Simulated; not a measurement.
# Decaying states in the gap of BaCaI2F2

A new crystal, BaCaI2F2: structure, gap and complex bands. It is built by putting Ca for part of the Ba in the BaIF structure of space group P4/nmm, with the volume rescaled by atomic radii. The parent structure comes from the Materials Project.

Program: an electronic-structure code. Level of theory: PBEsol DFT, plane waves, PAW files, in the first sound run; inputs show where later runs differ. Results are calculated unless marked as measured.

The structure was built from a prototype and need not be the compound's stable phase.

### 1. Starting point

The structure is tetragonal, space group P4mm (No. 99). Conventional cell: a = 4.553 Å, b = 4.553 Å, c = 7.747 Å, α = 90.00°, β = 90.00°, γ = 90.00°. Nearest to Ca lie 4 F at 2.63 Å and 6 I at 3.51 to 4.02 Å. Ba has 4 F at 2.63 Å and 6 I at 3.51 to 4.02 Å nearest. I has 4 Ca at 3.51 Å and 4 F at 3.54 Å and 2 Ba at 3.73 to 4.02 Å nearest. Nearest to I lie 4 Ba at 3.51 Å and 4 F at 3.54 Å and 2 Ca at 3.73 to 4.02 Å. F has 2 Ba at 2.63 Å and 2 Ca at 2.63 Å nearest. It derives from BaIF. Ca for part of the Ba in the BaIF structure of space group P4/nmm. Farther neighbours and most contacts between anions are not listed.

### 2. Relaxing the new crystal

The substituted atoms don't fit the parent's cell, so cell and atoms relax together. A small smearing keeps the run stable in case the gap closes on the way.

The input, input.yaml:

```yaml
crystal:
  lattice:
    - [4.5531779142, 0.0, 0.0]
    - [0.0, 4.5531779142, 0.0]
    - [0.0, 0.0, 7.7474848754]
  atoms:
    - { symbol: Ca, position: [0.0, 0.5, 0.83067256] }
    - { symbol: Ba, position: [0.5, 0.0, 0.16932744] }
    - { symbol: I, position: [0.5, 0.0, 0.65082611] }
    - { symbol: I, position: [0.0, 0.5, 0.34917389] }
    - { symbol: F, position: [0.5, 0.5, 0.0] }
    - { symbol: F, position: [0.0, 0.0, 0.0] }
kpoints:
  mp_grid: { grid: [6, 6, 4] }
scf:
  occupations: { method: gaussian, width: 0.03 }
hamiltonian:
  xc: pbesol
output:
  forces: true
  stress: true
relax:
  f_tol: 0.02
  max_steps: 60
  cell: {}
```

Run with:

```bash
dft run input.yaml --threads 2 --pin off --max-ram 4096MiB --backend cpu --events-out ev --progress --plain --runs-dir out
```

Numbers of over 12 decimals in the logs are rounded to 6 here.

The program printed:

```text
Engine: dft, aarch64-unknown-linux-gnu
Pseudopotentials: kind: paw
Pseudopotential: Ca, paw, valence charge 10, recommended cutoff 420 eV (normal), Ca.paw
Pseudopotential: Ba, paw, valence charge 10, recommended cutoff 420 eV (normal), Ba.paw
Pseudopotential: I, paw, valence charge 17, recommended cutoff 420 eV (normal), I.paw
Pseudopotential: F, paw, valence charge 7, recommended cutoff 420 eV (normal), F.paw
Functional definition: PBEsol
  exchange = pbesol_x
  correlation = pbesol_c
Crystal: 6 atoms, lattice volume = 160.616 Å³
Basis set: ecut = 420 eV, 3121 PW (Γ), exchange–correlation on 64×64×108 points (8 copies of the dense FFT grid, shifted against one another)
Bands: 41, of which v1, the nominal top of the filled ones, is band 34 counted from 1 (33 counted from 0)
Symmetry: 8 space group operations
Space group: P4mm (ITA 99), of the structure as read, at distance tolerance 5.4e-5 Å
k-points: 30 of 144 (time reversal used)
Non-local potential: Ca, projectors of the file, l = 0: 3, l = 1: 2, l = 2: 2
Non-local potential: Ba, projectors of the file, l = 0: 3, l = 1: 2, l = 2: 2, l = 3: 2
Non-local potential: I, projectors of the file, l = 0: 2, l = 1: 2, l = 2: 2, l = 3: 2
Non-local potential: F, projectors of the file, l = 0: 2, l = 1: 2, l = 2: 1
PAW form: soft (Blöchl's): semilocal exchange-correlation on the pseudo side does not see the compensation charge
PAW frozen core: Ca, regenerated for the run's functional, and the local potential with it (the file was generated under x = pbe(κ = 0.804, μ = 0.219515), c = pbe(β = 0.066725))
PAW frozen core: Ba, regenerated for the run's functional, and the local potential with it (the file was generated under x = pbe(κ = 0.804, μ = 0.219515), c = pbe(β = 0.066725))
PAW frozen core: I, regenerated for the run's functional, and the local potential with it (the file was generated under x = pbe(κ = 0.804, μ = 0.219515), c = pbe(β = 0.066725))
PAW frozen core: F, regenerated for the run's functional, and the local potential with it (the file was generated under x = pbe(κ = 0.804, μ = 0.219515), c = pbe(β = 0.066725))
PAW one-centre angular grid: Ca, 110 points (default); XC on 64 Gauss nodes
PAW one-centre angular grid: Ba, 194 points (default); XC on 64 Gauss nodes
PAW one-centre angular grid: I, 590 points (default); XC on 64 Gauss nodes
PAW one-centre angular grid: F, 110 points (default); XC on 64 Gauss nodes
Initial density: superposition of atomic densities (neutral atoms: chi_scale 0, normalization atom), corrected by the library's trained network
Initial wavefunctions: pseudopotential atomic-orbital guess
Functional: x = pbesol(κ = 0.804, μ = 0.123457), c = pbesol(β = 0.046)
SCF iter   1: F=—  HF=-24132.711369 eV  |F-HF|=—  |Δ(HF+E_count)|=         —  Δρ=7.51e-3  dr2=6.19e-2  ethr=1.77e-3  ⟨swp⟩=11.3  Hψ=7070  notcnv=0
preconditioner: auto → Resta (q_TF=auto, 2.364 Å⁻¹)  ε∞=4.1  [insulator: Δε(μ)=3.536 eV  Ē_g=9.730 eV  σ=0.030 eV  W_gap=1.00  n_scr=36 (ndim 8)  ℏωp=17.1 eV  f_vac=0.003  D(μ)=0.00/eV (n_scr^D=0)  ε∞_Penn≈4.1]
SCF iter   2: F=—  HF=-24132.694984 eV  |F-HF|=—  |Δ(HF+E_count)|=   1.64e-2  Δρ=1.89e-3  dr2=5.05e-3  ethr=9.11e-5  ⟨swp⟩=2.7  Hψ=2347  notcnv=0  defer=55
SCF iter   3: F=—  HF=-24132.694675 eV  |F-HF|=—  |Δ(HF+E_count)|=   3.09e-4  Δρ=8.48e-4  dr2=1.48e-3  ethr=7.43e-6  ⟨swp⟩=2.1  Hψ=2049  notcnv=0  defer=55
SCF iter   4: F=—  HF=-24132.694899 eV  |F-HF|=—  |Δ(HF+E_count)|=   2.24e-4  Δρ=3.27e-4  dr2=2.45e-4  ethr=2.18e-6  ⟨swp⟩=2.1  Hψ=1726  notcnv=0  defer=55
SCF iter   5: F=—  HF=-24132.694935 eV  |F-HF|=—  |Δ(HF+E_count)|=   3.56e-5  Δρ=6.39e-5  dr2=8.49e-6  ethr=3.60e-7  ⟨swp⟩=2.0  Hψ=1854  notcnv=0  defer=55
SCF iter   6: F=—  HF=-24132.694848 eV  |F-HF|=—  |Δ(HF+E_count)|=   8.67e-5  Δρ=2.22e-5  dr2=8.61e-7  ethr=1.25e-8  ⟨swp⟩=2.0  Hψ=1850  notcnv=0  defer=55
SCF iter   7: F=-24132.694848 eV  HF=-24132.694848 eV  |F-HF|=1.06e-10  |Δ(HF+E_count)|=   1.12e-7  Δρ=4.49e-6  dr2=3.04e-8  ethr=1.47e-10  ⟨swp⟩=5.0  Hψ=5404  notcnv=0
SCF 1 converged in 7 iterations: F = -24132.694848 eV  dr2 = 3.04e-8
  greatest PAW one-centre occupation: 0.999 electrons in one spin orbital (limit 2), on the I atom at site 3 (counted from 0), in its partial waves of l = 2
relax step   1: F+E_penalty+E_count = -24132.69484830 eV  Δ(F+E_penalty+E_count) = +0.000e0 eV  max|allowed force component| = 5.784e-1 eV/Å  Δτ_max = 0.0000 Å  P = -2.649 GPa  Ω = 160.616 Å³  (7 SCF iters, dr2 threshold 1.00e-7 eV, accepted)
Crystal: 6 atoms, lattice volume = 147.539 Å³
Basis set: ecut = 420 eV, 2937 PW (Γ), exchange–correlation on 64×64×108 points (8 copies of the dense FFT grid, shifted against one another)
Initial density: handed on by an earlier stage of this run
Initial wavefunctions: those handed on with the density
iter 1 solved again at ethr=1.54e-3 eV; its pass at ethr=3.10e-3 eV (dr2=1.05e0 eV) is discarded
SCF iter   1: F=—  HF=-24133.275785 eV  |F-HF|=—  |Δ(HF+E_count)|=         —  Δρ=2.81e-2  dr2=1.06e0  ethr=1.54e-3  ⟨swp⟩=1.1  Hψ=7303  notcnv=0
preconditioner: auto → Resta (q_TF=auto, 2.398 Å⁻¹)  ε∞=4.0  [insulator: Δε(μ)=3.039 eV  Ē_g=10.232 eV  σ=0.030 eV  W_gap=1.00  n_scr=36 (ndim 8)  ℏωp=17.8 eV  f_vac=0.000  D(μ)=0.00/eV (n_scr^D=0)  ε∞_Penn≈4.0]
SCF iter   2: F=—  HF=-24132.968538 eV  |F-HF|=—  |Δ(HF+E_count)|=   3.07e-1  Δρ=1.17e-2  dr2=1.64e-1  ethr=1.54e-3  ⟨swp⟩=3.1  Hψ=2193  notcnv=0
SCF iter   3: F=—  HF=-24132.920148 eV  |F-HF|=—  |Δ(HF+E_count)|=   4.84e-2  Δρ=4.54e-3  dr2=2.47e-2  ethr=2.40e-4  ⟨swp⟩=3.3  Hψ=2539  notcnv=0  defer=61
SCF iter   4: F=—  HF=-24132.913490 eV  |F-HF|=—  |Δ(HF+E_count)|=   6.66e-3  Δρ=1.25e-3  dr2=1.38e-3  ethr=3.64e-5  ⟨swp⟩=3.0  Hψ=2343  notcnv=0  defer=61
SCF iter   5: F=—  HF=-24132.913426 eV  |F-HF|=—  |Δ(HF+E_count)|=   6.41e-5  Δρ=2.08e-4  dr2=7.63e-5  ethr=2.02e-6  ⟨swp⟩=2.0  Hψ=1943  notcnv=0  defer=61
SCF iter   6: F=—  HF=-24132.913425 eV  |F-HF|=—  |Δ(HF+E_count)|=   2.89e-7  Δρ=6.78e-5  dr2=6.13e-6  ethr=1.12e-7  ⟨swp⟩=2.2  Hψ=2246  notcnv=0  defer=61
SCF iter   7: F=-24132.913427 eV  HF=-24132.913428 eV  |F-HF|=1.41e-7  |Δ(HF+E_count)|=   2.37e-6  Δρ=1.78e-5  dr2=3.61e-7  ethr=8.82e-10  ⟨swp⟩=5.4  Hψ=5445  notcnv=0
SCF 2 converged in 7 iterations: F = -24132.913427 eV  dr2 = 3.61e-7
  greatest PAW one-centre occupation: 0.999 electrons in one spin orbital (limit 2), on the I atom at site 2 (counted from 0), in its partial waves of l = 2
[...]
relax step   9: F+E_penalty+E_count = -24133.04437239 eV  Δ(F+E_penalty+E_count) = -1.555e-2 eV  max|allowed force component| = 1.565e-2 eV/Å  Δτ_max = 0.0000 Å  P = +0.116 GPa  Ω = 153.618 Å³  stress off target by 4.95e-1 GPa  SCF on the basis re-selected at this cell (its energy is not comparable with the rows above)  (8 SCF iters)
relax step  10: F+E_penalty+E_count = -24133.05258667 eV  Δ(F+E_penalty+E_count) = -8.214e-3 eV  max|allowed force component| = 6.024e-2 eV/Å  Δτ_max = 0.0281 Å  P = +0.305 GPa  Ω = 154.872 Å³  energy of the carried Pulay correction = -1.480e-3 eV  (6 SCF iters, dr2 threshold 6.00e-7 eV, accepted)
relax step  11: F+E_penalty+E_count = -24133.05267200 eV  Δ(F+E_penalty+E_count) = -8.533e-5 eV  max|allowed force component| = 2.052e-2 eV/Å  Δτ_max = 0.0221 Å  P = -0.005 GPa  Ω = 156.764 Å³  energy of the carried Pulay correction = -3.587e-3 eV  (6 SCF iters, dr2 threshold 2.89e-7 eV, accepted)
relax step  12: F+E_penalty+E_count = -24133.05283032 eV  Δ(F+E_penalty+E_count) = -1.583e-4 eV  max|allowed force component| = 2.305e-3 eV/Å  Δτ_max = 0.0036 Å  P = -0.005 GPa  Ω = 156.733 Å³  energy of the carried Pulay correction = -3.549e-3 eV  (5 SCF iters, dr2 threshold 2.63e-8 eV, accepted)
relax step  13: F+E_penalty+E_count = -24133.06012066 eV  Δ(F+E_penalty+E_count) = -7.290e-3 eV  max|allowed force component| = 2.661e-3 eV/Å  Δτ_max = 0.0000 Å  P = +0.071 GPa  Ω = 156.733 Å³  stress off target by 2.08e-1 GPa  SCF on the basis re-selected at this cell (its energy is not comparable with the rows above)  (7 SCF iters)
relax step  14: F+E_penalty+E_count = -24133.06056778 eV  Δ(F+E_penalty+E_count) = -4.471e-4 eV  max|allowed force component| = 8.440e-3 eV/Å  Δτ_max = 0.0189 Å  P = +0.064 GPa  Ω = 157.817 Å³  energy of the carried Pulay correction = -1.247e-3 eV  (6 SCF iters, dr2 threshold 1.08e-7 eV, accepted)
relax step  15: F+E_penalty+E_count = -24133.05950548 eV  Δ(F+E_penalty+E_count) = +1.062e-3 eV  max|allowed force component| = 2.078e-2 eV/Å  Δτ_max = 0.0102 Å  P = -0.052 GPa  Ω = 158.702 Å³  energy of the carried Pulay correction = -2.300e-3 eV  (7 SCF iters, dr2 threshold 1.15e-8 eV, rejected (line search))
relax step  16: F+E_penalty+E_count = -24133.06015722 eV  Δ(F+E_penalty+E_count) = +4.106e-4 eV  max|allowed force component| = 1.451e-3 eV/Å  Δτ_max = 0.0043 Å  P = +0.004 GPa  Ω = 158.271 Å³  energy of the carried Pulay correction = -1.781e-3 eV  (8 SCF iters, accepted)
relax step  17: F+E_penalty+E_count = -24133.06223819 eV  Δ(F+E_penalty+E_count) = -2.081e-3 eV  max|allowed force component| = 1.491e-3 eV/Å  Δτ_max = 0.0000 Å  P = +0.012 GPa  Ω = 158.271 Å³  stress off target by 6.01e-2 GPa  SCF on the basis re-selected at this cell (its energy is not comparable with the rows above)  (7 SCF iters)
relax step  18: F+E_penalty+E_count = -24133.06188476 eV  Δ(F+E_penalty+E_count) = +3.534e-4 eV  max|allowed force component| = 2.239e-3 eV/Å  Δτ_max = 0.0076 Å  P = +0.004 GPa  Ω = 158.768 Å³  energy of the carried Pulay correction = -5.495e-4 eV  (7 SCF iters, dr2 threshold 9.04e-9 eV, accepted)
Basis set: ecut = 420 eV, 3059 PW (Γ), exchange–correlation on 60×60×128 points (8 copies of the dense FFT grid, shifted against one another)
iter 1 solved again at ethr=1.98e-6 eV; its pass at ethr=3.10e-3 eV (dr2=1.35e-3 eV) is discarded
SCF iter   1: F=—  HF=-24133.062076 eV  |F-HF|=—  |Δ(HF+E_count)|=         —  Δρ=1.79e-4  dr2=1.45e-6  ethr=1.98e-6  ⟨swp⟩=2.9  Hψ=9849  notcnv=0
eigensolver tolerance schedule: the retry pair's looser diagonalisation over-reported the residual by 925.37 of it (diagonalisation noise at 1.45 of the residual, at the tolerance the schedule requests for it); recorded, not acted on — ethr = c·dr2/N_el stays at c = 1.0e-1
preconditioner: auto → Resta (q_TF=auto, 2.369 Å⁻¹)  ε∞=3.7  [insulator: Δε(μ)=3.573 eV  Ē_g=10.433 eV  σ=0.030 eV  W_gap=1.00  n_scr=38 (ndim 8)  ℏωp=17.2 eV  f_vac=0.031  D(μ)=0.00/eV (n_scr^D=0)  ε∞_Penn≈3.7]
SCF iter   2: F=—  HF=-24133.062422 eV  |F-HF|=—  |Δ(HF+E_count)|=   3.46e-4  Δρ=9.04e-5  dr2=4.51e-7  ethr=2.14e-9  ⟨swp⟩=3.2  Hψ=3179  notcnv=0
SCF iter   3: F=—  HF=-24133.062541 eV  |F-HF|=—  |Δ(HF+E_count)|=   1.19e-4  Δρ=3.64e-5  dr2=5.90e-8  ethr=6.63e-10  ⟨swp⟩=2.0  Hψ=1758  notcnv=0
SCF iter   4: F=—  HF=-24133.062563 eV  |F-HF|=—  |Δ(HF+E_count)|=   2.28e-5  Δρ=1.49e-6  dr2=5.34e-9  ethr=8.68e-11  ⟨swp⟩=2.0  Hψ=2034  notcnv=0
SCF iter   5: F=—  HF=-24133.062563 eV  |F-HF|=—  |Δ(HF+E_count)|=   1.18e-9  Δρ=7.46e-7  dr2=8.57e-10  ethr=7.86e-12  ⟨swp⟩=2.0  Hψ=2247  notcnv=0
SCF iter   6: F=-24133.062563 eV  HF=-24133.062563 eV  |F-HF|=2.91e-11  |Δ(HF+E_count)|=  7.57e-10  Δρ=1.01e-7  dr2=2.92e-11  ethr=1.00e-12  ⟨swp⟩=4.0  Hψ=6233  notcnv=0
SCF 19 converged in 6 iterations: F = -24133.062563 eV  dr2 = 2.92e-11
relax step  19: F+E_penalty+E_count = -24133.06256329 eV  Δ(F+E_penalty+E_count) = -6.785e-4 eV  max|allowed force component| = 2.248e-3 eV/Å  Δτ_max = 0.0000 Å  P = +0.005 GPa  Ω = 158.768 Å³  stress off target by 1.81e-2 GPa  SCF on the basis re-selected at this cell (its energy is not comparable with the rows above)  (6 SCF iters)
basis re-selected at this cell: Δ(F+E_penalty+E_count) = -6.785e-4 eV, ΔP = +0.002 GPa vs the last step (what re-selecting the basis moved, of the pressure what is left beyond the Pulay correction that the steps carried, after the strain that the cell walked since its last selection, with what the two solves' SCF thresholds leave and, on support functions, any second-order correction that the steps lacked; it is no measure of the basis error at this ecutwfc). The dense FFT grid was sized anew with the basis: this SCF ran on 30×30×64 points, the steps before it on 30×30×60, so part of this shift can come from that change (see relax.cell in the input reference). [rest of the remark cut]
SCF converged after 6 iterations
Free energy (F): -24133.062563 eV
Harris-Foulkes:  -24133.062563 eV  (|F-HF|=2.91e-11)
Internal energy: -24133.062563 eV  (E = F + TS)
E sigma→0 (E₀):  -24133.062563 eV
Fermi energy:    7.884059 eV
--- Per-component energies (eV) ---
  E_band       = -967.656749
  E_kinetic    = 1239.033391
  E_local      = -6284.160665  (includes V_loc(G=0)·N_el)
  E_nonlocal   = 93.265423
  E_hartree    = 2910.960772
  E_xc         = -716.565862
  E_vxc        = -768.616559  (∫ρ·V_xc dr)
  E_paw        = -15838.541459  (= ΣΔE_a)
  E_vpaw       = -1069.104210  (= ΣTr[D̂ρ^β])
  E_aug_tail   = 0.004104  (compensation charges beyond the density's cutoff)
  E_ewald      = -5538.237663
  E_core_change = 1.179397  (= ΣΔE_core)
  E_smearing   = -0.000000  (= −TS)
  E_closure    = -0.000000  (closes the sum)
  Σ components = -24133.062563   (vs F -24133.062563, Δ=0.00e0)
--- Forces (eV/Å), atoms counted from 1 ---
  atom   1  Ca     0.00000000     0.00000000    -0.00166138
  atom   2  Ba     0.00000000     0.00000000     0.00139717
  atom   3  I      0.00000000     0.00000000     0.00033288
  atom   4  I     -0.00000000     0.00000000    -0.00224788
  atom   5  F      0.00000000     0.00000000     0.00108961
  atom   6  F     -0.00000000    -0.00000000     0.00108961
  max |Σ_I F_I| component: 1.48e-9 eV/Å
--- Stress (GPa, compression-positive) ---
       -0.000918       0.000000       0.000000
        0.000000      -0.000918       0.000000
        0.000000       0.000000       0.018096
  P = ⅓ Tr σ = 0.0054 GPa (0.054 kbar)
--- Relaxed structure (15 steps of the walk, 14 accepted, 4 SCFs on fresh bases) ---
  F+E_penalty+E_count = -24133.06256329 eV   max|allowed force component| = 2.248e-3 eV/Å   (the final SCF, on the basis selected at the relaxed cell)
  cell:  # Å, volume = 158.7679 Å³
    - [4.197735, 0, 0]
    - [0, 4.197735, 0.0]
    - [0, 0.0, 9.010160]
  atoms:
    - { symbol: Ca, position: [0, 0.5, 0.853520] }
    - { symbol: Ba, position: [0.5, 0, 0.155435] }
    - { symbol: I, position: [0.5, 0, 0.677971] }
    - { symbol: I, position: [0, 0.5, 0.346265] }
    - { symbol: F, position: [0.5, 0.5, -0.016596] }
    - { symbol: F, position: [0, 0, -0.016596] }
```

Elapsed: 2.6 min, on 2 threads of Arm Neoverse V2, shared host; peak memory 0.48 GiB; 5.1 min of CPU time.

Relaxation path:

```
step  energy less that of the first step (eV)  largest force component (eV/Å)  pressure (GPa)  volume (Å³)
   1                                   0.0000                          0.5784           -2.65       160.62
   2                                  -0.2186                          0.4181            0.87       147.54
   3                                  -0.2889                          0.1161            0.12       149.62
   4                                  -0.3054                          0.0752            0.18       149.91
   5                                  -0.3269                          0.1845            0.25       152.17
   6                                  -0.3294                          0.0868           -0.20       154.86
   7                                  -0.3333                          0.0291           -0.02       153.93
   8                                  -0.3340                          0.0150           -0.01       153.62
  9*                                  -0.3495                          0.0157            0.12       153.62
  10                                  -0.3577                          0.0602            0.31       154.87
  11                                  -0.3578                          0.0205            0.00       156.76
  12                                  -0.3580                          0.0023            0.00       156.73
 13*                                  -0.3653                          0.0027            0.07       156.73
  14                                  -0.3657                          0.0084            0.06       157.82
  15                                  -0.3647                          0.0208           -0.05       158.70
  16                                  -0.3653                          0.0015            0.00       158.27
 17*                                  -0.3674                          0.0015            0.01       158.27
  18                                  -0.3670                          0.0022            0.00       158.77
 19*                                  -0.3677                          0.0022            0.01       158.77
```

Relaxation steps marked * repeat the geometry before them on a plane-wave basis chosen anew for their cell, so energy and pressure can jump there. Relaxation step 15 was tried and not accepted.

Forces are held to the 8 operations that the run works with; a distortion that breaks them can't arise in this run.

```
     cell as run  before  after   change
           a (Å)   4.553  4.198   -7.8 %
           b (Å)   4.553  4.198   -7.8 %
           c (Å)   7.747  9.010  +16.3 %
volume (Å³/atom)   26.77  26.46   -1.2 %
```

The atoms that moved most (Å, as changes of fractional coordinates times the final cell):

```
atom     dx     dy      dz  length
  I3  0.000  0.000   0.245   0.245
 Ca1  0.000  0.000   0.206   0.206
  F6  0.000  0.000  -0.150   0.150
  F5  0.000  0.000  -0.150   0.150
 Ba2  0.000  0.000  -0.125   0.125
  I4  0.000  0.000  -0.026   0.026
```

Final coordinates:

```cif
data_structure
_symmetry_space_group_name_H-M 'P 1'
_symmetry_Int_Tables_number 1
_cell_length_a 4.1977
_cell_length_b 4.1977
_cell_length_c 9.0102
_cell_angle_alpha 90.000
_cell_angle_beta 90.000
_cell_angle_gamma 90.000
_cell_volume 158.77
loop_
_atom_site_label
_atom_site_type_symbol
_atom_site_fract_x
_atom_site_fract_y
_atom_site_fract_z
_atom_site_occupancy
Ca1 Ca 0.00000 0.50000 0.85352 1
Ba2 Ba 0.50000 0.00000 0.15543 1
I3 I 0.50000 0.00000 0.67797 1
I4 I 0.00000 0.50000 0.34627 1
F5 F 0.50000 0.50000 0.98340 1
F6 F 0.00000 0.00000 0.98340 1
```

Numbers from this step:

| Item | Value |
| --- | --- |
| free energy | -24133.0626 eV |
| Fermi energy | 7.884 eV |
| pressure | 0.005420 GPa |

The largest force component on a free atom ends at 0.0022 eV/Å.

(Part 1 of 2 ends here.)

[Logs are printed without paths, hosts, clocks, repeated set-up lines and the standing remarks that a program may print on its own settings, such as how far it seeks lower states.]

[Hosts, paths, dates, database ids (printed as entryN), source tags and the programs' standing remarks are cut or masked in the printed files.]

[New means built here by substitution; the compound itself may be known and measured.]
